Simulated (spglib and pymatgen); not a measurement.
Space group P2₁/c (No. 14); a = 9.791 Å, b = 6.439 Å, c = 9.892 Å, α = 90.00°, β = 103.31°, γ = 90.00°

```csv
atom,site,symmetry,x,y,z
Si,4e,1,0.7505,0.4287,0.1439
Cl,4e,1,0.4112,0.0760,0.3017
Cl,4e,1,0.0809,0.9328,0.1937
Cl,4e,1,0.2020,0.4251,0.0201
Cl,4e,1,0.6949,0.1319,0.0921
```

### Question
Expand the sites to the full conventional cell.

### Answer
20 atoms, in fractional coordinates:

```json
[
 {"atom": "Si", "x": "0.2495", "y": "0.5713", "z": "0.8561"},
 {"atom": "Si", "x": "0.2495", "y": "0.9287", "z": "0.3561"},
 {"atom": "Si", "x": "0.7505", "y": "0.0713", "z": "0.6439"},
 {"atom": "Si", "x": "0.7505", "y": "0.4287", "z": "0.1439"},
 {"atom": "Cl", "x": "0.4112", "y": "0.0760", "z": "0.3017"},
 {"atom": "Cl", "x": "0.4112", "y": "0.4240", "z": "0.8017"},
 {"atom": "Cl", "x": "0.5888", "y": "0.5760", "z": "0.1983"},
 {"atom": "Cl", "x": "0.5888", "y": "0.9240", "z": "0.6983"},
 {"atom": "Cl", "x": "0.0809", "y": "0.5672", "z": "0.6937"},
 {"atom": "Cl", "x": "0.0809", "y": "0.9328", "z": "0.1937"},
 {"atom": "Cl", "x": "0.9191", "y": "0.0672", "z": "0.8063"},
 {"atom": "Cl", "x": "0.9191", "y": "0.4328", "z": "0.3063"},
 {"atom": "Cl", "x": "0.2020", "y": "0.0749", "z": "0.5201"},
 {"atom": "Cl", "x": "0.2020", "y": "0.4251", "z": "0.0201"},
 {"atom": "Cl", "x": "0.7980", "y": "0.5749", "z": "0.9799"},
 {"atom": "Cl", "x": "0.7980", "y": "0.9251", "z": "0.4799"},
 {"atom": "Cl", "x": "0.3051", "y": "0.6319", "z": "0.4079"},
 {"atom": "Cl", "x": "0.3051", "y": "0.8681", "z": "0.9079"},
 {"atom": "Cl", "x": "0.6949", "y": "0.1319", "z": "0.0921"},
 {"atom": "Cl", "x": "0.6949", "y": "0.3681", "z": "0.5921"}
]
```

Structure: Materials Project mp-28391, relaxed with DFT. Analysis: spglib and pymatgen, 0.01 Å.
